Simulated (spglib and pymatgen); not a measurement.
```cif
data_BeCo
_chemical_formula_sum 'Be1 Co1'
_space_group_name_H-M_alt 'Pm-3m'
_space_group_IT_number 221
_space_group_name_Hall '-P 4 2 3'
_cell_length_a 2.57175
_cell_length_b 2.57175
_cell_length_c 2.57175
_cell_angle_alpha 90.000
_cell_angle_beta 90.000
_cell_angle_gamma 90.000
loop_
_atom_site_label
_atom_site_type_symbol
_atom_site_symmetry_multiplicity
_atom_site_Wyckoff_symbol
_atom_site_fract_x
_atom_site_fract_y
_atom_site_fract_z
_atom_site_occupancy
Be1 Be 1 a 0.00000 0.00000 0.00000 1
Co1 Co 1 b 0.50000 0.50000 0.50000 1
```

Q: How many optical modes are there at Γ, of which symmetry, and which show in IR and Raman spectra?

A: Point group m-3m, 2 atoms in the primitive cell, 6 modes. Γ = 2T1u. Acoustic: T1u. IR active: T1u. Raman active: none. Silent: none. (Labels as in phonopy's character tables, standard setting.)

Structure: Materials Project mp-2773, relaxed with DFT. Worked out with spglib and pymatgen to 0.01 Å.
